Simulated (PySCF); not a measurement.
Input file for PySCF: D3(BJ) and D4 dispersion corrections on CH3Cl (SMILES CCl).

```python
from pyscf import gto
from pyscf.dispersion import dftd3, dftd4

mol = gto.M(
    atom='''
    C    -0.53613394   -0.74342563    3.83314807
    Cl   -0.53320458    0.99395883    3.37559184
    H    -0.54066501   -1.32820255    2.91836115
    H     0.35818751   -0.94166853    4.41577112
    H    -1.42764623   -0.93715070    4.42159179
    ''',
    basis='def2-svp',
    charge=0, spin=0, verbose=0, max_memory=1800)
d3, d4 = {}, {}
for xc in ['hf', 'pbe', 'blyp', 'revpbe', 'tpss', 'r2scan', 'b3lyp', 'pbe0', 'bhlyp', 'camb3lyp', 'b2plyp']:
    d3[xc] = float(dftd3.DFTD3Dispersion(mol, xc=xc, version='d3bj', atm=False).get_dispersion()['energy'])
    print(f'D3(BJ) {xc:10s} {d3[xc]:14.8f} Eh')
for xc in ['hf', 'pbe', 'blyp', 'revpbe', 'tpss', 'r2scan', 'b3lyp', 'pbe0', 'bhlyp', 'camb3lyp', 'b2plyp']:
    d4[xc] = float(dftd4.DFTD4Dispersion(mol, xc={'camb3lyp': 'cam-b3lyp'}.get(xc, xc), atm=True).get_dispersion()['energy'])
    print(f'D4     {xc:10s} {d4[xc]:14.8f} Eh')
```

Program output:

```
D3(BJ) hf            -0.02175313 Eh
D3(BJ) pbe           -0.00219079 Eh
D3(BJ) blyp          -0.00472607 Eh
D3(BJ) revpbe        -0.00600743 Eh
D3(BJ) tpss          -0.00270174 Eh
D3(BJ) r2scan        -0.00053601 Eh
D3(BJ) b3lyp         -0.00382501 Eh
D3(BJ) pbe0          -0.00180870 Eh
D3(BJ) bhlyp         -0.00293821 Eh
D3(BJ) camb3lyp      -0.00154445 Eh
D3(BJ) b2plyp        -0.00170254 Eh
D4     hf            -0.00788478 Eh
D4     pbe           -0.00184494 Eh
D4     blyp          -0.00432395 Eh
D4     revpbe        -0.00698345 Eh
D4     tpss          -0.00251390 Eh
D4     r2scan        -0.00041439 Eh
D4     b3lyp         -0.00300203 Eh
D4     pbe0          -0.00150648 Eh
D4     bhlyp         -0.00207043 Eh
D4     camb3lyp      -0.00148923 Eh
D4     b2plyp        -0.00126684 Eh
```

The run finished.

Cost: about 0.03 core-seconds (a rough figure).
